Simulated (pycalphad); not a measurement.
CALPHAD calculation (pycalphad, COST 507 light-alloy database (1999)), 1 atm. The data set is of 1999 and partly superseded. Diffusion is slow at the low end, where real alloys seldom reach equilibrium.

**Question.** How does the equilibrium phase assembly of Al-0.5594Mg-5.256Cu (wt.%) change on cooling from 1100 K to 360 K?

**Answer.** 
```json
[
 {"T (K)": "916.8", "phases above": "liquid", "phases below": "fcc + liquid"},
 {"T (K)": "817.3", "phases above": "fcc + liquid", "phases below": "fcc"},
 {"T (K)": "800.3", "phases above": "fcc", "phases below": "ALCU_THETA + fcc"},
 {"T (K)": "581.6", "phases above": "ALCU_THETA + fcc", "phases below": "ALCU_THETA + fcc + SPHASE"}
]
```
Changes were sought between steps of 20 K, so a narrower field can be missed.

Database names, with the compositions (at.%) that they take in these runs: ALCU_THETA: Al 67 Cu 32; SPHASE: Al 50 Mg 25 Cu 25.
